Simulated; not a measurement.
The gradient vanishes at this geometry of C2H7AlO (charge +1), reached from a start meant as [Al(Me)2(OH)]+.

```xyz
11

Al     0.1548    -0.0665     0.1971
C     -1.3952    -1.2032     0.1022
H     -1.4435    -1.7490    -0.8526
H     -2.3292    -0.6307     0.2121
H     -1.3659    -1.9491     0.9101
C      1.7713     0.3310     1.1170
H      0.6906     1.9138    -1.4245
H      2.4768     1.1299     0.8662
H     -0.6906     1.2602    -1.8833
O      0.0372     1.2125    -1.2326
H      2.0938    -0.2488     1.9885
```
Charge +1, spin multiplicity 2.

Task: A frequency calculation with PBE/def2-TZVP, unrestricted as run follows. What does it show?

Result: Minimum. Vibrational wavenumbers (cm⁻¹): 58, 142, 152, 165, 175, 292, 315, 450, 547, 586, 628, 653 (the lowest ones). Another start of this set ends 29.70 kJ/mol lower at this level (the intended structure, bonds 2 Al–C, 1 Al–O, 6 C–H, 1 H–O; C1). At this point <S²> = 0.75.
